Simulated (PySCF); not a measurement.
Gas-phase reaction: 4 SiH₂(NH₂)₂ ⇌ 6 NH₂ + i-Si₄H₁₀ + N₂H₂

Method: PySCF energies plus ideal-gas RRHO corrections (1 bar). † marks an energy on the PBE0/def2-TZVP geometry and frequencies. MP2 freezes the core. Open shells (unrestricted): NH₂ (multiplicity 2); the rest are closed-shell singlets. B3LYP is the form with VWN-RPA correlation. No R ln 2 is added for the mirror-image form of SiH₂(NH₂)₂. SiH₂(NH₂)₂: computed as isolated molecules; such fragments, hydroxides, amides, oligomers or adducts are transient or little studied in the gas. MP2 isn't extrapolated to the basis-set limit; its ΔH°(298 K) is 2000.1 kJ in def2-SVP and 2168.6 kJ in def2-TZVPP. The harmonic model lacks anharmonicity and excited electronic states, which grow with temperature; levels with a mode under 35 cm⁻¹ are left out. Internal rotation in SiH₂(NH₂)₂, i-Si₄H₁₀ is treated as a harmonic vibration of one conformer, which makes the entropy rough.

ΔH° and ΔS° at 298 K: B3LYP/def2-TZVP† 1954 kJ, 636 J/K; HF/def2-TZVP† 1579 kJ, 636 J/K; M06-2X/def2-TZVP† 2134 kJ, 636 J/K; MP2/def2-TZVPP† 2169 kJ, 636 J/K.

With the heat capacities included, give log10 K (1 bar) at 600, 800, 1200, 1400, 2500 K from B3LYP/def2-TZVP†, HF/def2-TZVP†, M06-2X/def2-TZVP†, MP2/def2-TZVPP†.


```csv
T (K),B3LYP/def2-TZVP†,HF/def2-TZVP†,M06-2X/def2-TZVP†,MP2/def2-TZVPP†
600,-136.7,-104.1,-152.4,-155.4
800,-94.3,-69.8,-106.0,-108.3
1200,-52.1,-35.8,-59.9,-61.4
1400,-40.1,-26.1,-46.8,-48.1
2500,-9.0,-1.1,-12.7,-13.4
```
